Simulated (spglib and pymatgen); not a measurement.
```cif
data_Er6O36Rh6Sr18
_chemical_formula_sum 'Sr18 Er6 Rh6 O36'
_space_group_name_H-M_alt 'R-3c :H'
_space_group_IT_number 167
_space_group_name_Hall '-R 3 2"c'
_cell_length_a 9.86587
_cell_length_b 9.86587
_cell_length_c 11.38452
_cell_angle_alpha 90.000
_cell_angle_beta 90.000
_cell_angle_gamma 120.000
loop_
_atom_site_label
_atom_site_type_symbol
_atom_site_symmetry_multiplicity
_atom_site_Wyckoff_symbol
_atom_site_fract_x
_atom_site_fract_y
_atom_site_fract_z
_atom_site_occupancy
Sr1 Sr 18 e 0.36870 0.36870 0.25000 1
Er1 Er 6 a 0.00000 0.00000 0.25000 1
Rh1 Rh 6 b 0.00000 0.00000 0.00000 1
O1 O 36 f 0.17793 0.15623 0.11420 1
```

Task: With the formal charges Sr +2, Er +3, Rh +3, O -2, give the electrostatic site potentials and the Ewald energy per formula unit.

Result: Ewald energy -280.19 eV per Sr3ErRhO6 (-27034 kJ/mol). Potentials: Sr (18e) -20.10 V, Er (6a) -29.26 V, Rh (6b) -32.12 V, O (36f) 21.30 V (zero of potential: the cell average). This is the point-charge term alone, without repulsion, polarisation or covalency.

Structure: Materials Project mp-17149, relaxed with DFT. Analysis: spglib and pymatgen, 0.01 Å.
